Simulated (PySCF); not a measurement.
Gas-phase reaction: TiCl₄ + 4 Br₂ → TiBr₄ + 4 BrCl

Method: PySCF energies (xtb for GFN2) plus ideal-gas RRHO corrections (1 bar). † marks an energy on the PBE0/def2-TZVP geometry and frequencies; other levels use their own. CCSD(T) freezes the core. 6-31G* has spherical d functions here. All species are closed-shell singlets. B3LYP is the form with VWN-RPA correlation. Br: all electrons, no relativistic terms. CCSD(T) isn't extrapolated to the basis-set limit. The harmonic model lacks anharmonicity and excited electronic states, which grow with temperature; levels with a mode under 35 cm⁻¹ are left out. Soft modes under 120 cm⁻¹ make the harmonic entropy rough for TiCl₄, TiBr₄. Warning, large T1 diagnostic: TiCl₄ (CCSD(T)/def2-SVP†).

ΔH° and ΔS° at 298 K: B3LYP/6-31G* 167 kJ, 24 J/K; CCSD(T)/def2-SVP† 159 kJ, 25 J/K; GFN2-xTB 105 kJ, 23 J/K.

Problem. With the heat capacities included, give log10 K (1 bar) at 500, 600, 800, 1400, 1600 K from B3LYP/6-31G*, CCSD(T)/def2-SVP†, GFN2-xTB.

Solution. 
```csv
T (K),B3LYP/6-31G*,CCSD(T)/def2-SVP†,GFN2-xTB
500,-16.1,-15.4,-9.8
600,-13.2,-12.6,-7.9
800,-9.6,-9.1,-5.7
1400,-4.9,-4.6,-2.7
1600,-4.2,-3.9,-2.2
```
